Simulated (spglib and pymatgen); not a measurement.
## Mn2FeSbO6 in P2₁/c

Space group P2₁/c (No. 14); a = 5.318 Å, b = 5.466 Å, c = 9.368 Å, α = γ = 90.00°, β = 124.24°

```tsv
atom	site	symmetry	x	y	z
Mn	4e	1	0.7360	0.4504	0.2470
Fe	2b	-1	0.5000	0.5000	0.5000
Sb	2c	-1	0.0000	0.0000	0.5000
O	4e	1	0.3703	0.6905	0.0590
O	4e	1	0.2517	0.1942	0.0662
O	4e	1	0.1275	0.5556	0.2460
```

### Question
Do the factor-group analysis of the Γ-point phonons.

### Answer
Point group 2/m, 20 atoms in the primitive cell, 60 modes. Γ = 12Ag + 12Bg + 18Au + 18Bu. Acoustic: Au + 2Bu. IR active: 17Au + 16Bu. Raman active: 12Ag + 12Bg. Silent: none. (Labels as in phonopy's character tables, standard setting.)

### Question
Can this crystal be polar, piezoelectric or chiral, and how many independent tensor components has it?

### Answer
```
Property                                                                                                    Result
------------------------  ----------------------------------------------------------------------------------------
Point group                                                                                                    2/m
Centre of inversion                                                                                            yes
Chiral (Sohncke) group                                                                                          no
Spontaneous polarisation                                                                                 forbidden
Dielectric tensor                                                       4 independent; non-zero ε11, ε22, ε33, ε13
Piezoelectric tensor                                                                                      all zero
Elastic tensor            13 independent; non-zero C11, C12, C13, C15, C22, C23, C25, C33, C35, C44, C46, C55, C66
```

(Cartesian frame: b along y, a along x; Voigt indices.)

Structure: Materials Project mp-1189105, relaxed with DFT. Analysis: spglib and pymatgen, 0.01 Å.
